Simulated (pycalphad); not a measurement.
CALPHAD calculation (pycalphad, COST 507 light-alloy database (1999)), 1 atm. The data set is of 1999 and partly superseded. Kinetics are ignored, which matters at the lower temperatures.

Q: How does the equilibrium phase assembly of Al-0.05573Mg-20.21Cu (wt.%) change on cooling from 1100 K to 380 K?

A: 
| T (K) | phases above | phases below |
|---|---|---|
| 874.7 | liquid | fcc + liquid |
| 820.3 | fcc + liquid | ALCU_THETA + fcc + liquid |
| 819.3 | ALCU_THETA + fcc + liquid | ALCU_THETA + fcc |
| 427.5 | ALCU_THETA + fcc | ALCU_THETA + fcc + SPHASE |
Changes were sought between steps of 40 K, so a narrower field can be missed.

Database names, with the compositions (at.%) that they take in these runs: ALCU_THETA: Al 67 Cu 32; SPHASE: Al 50 Mg 25 Cu 25.
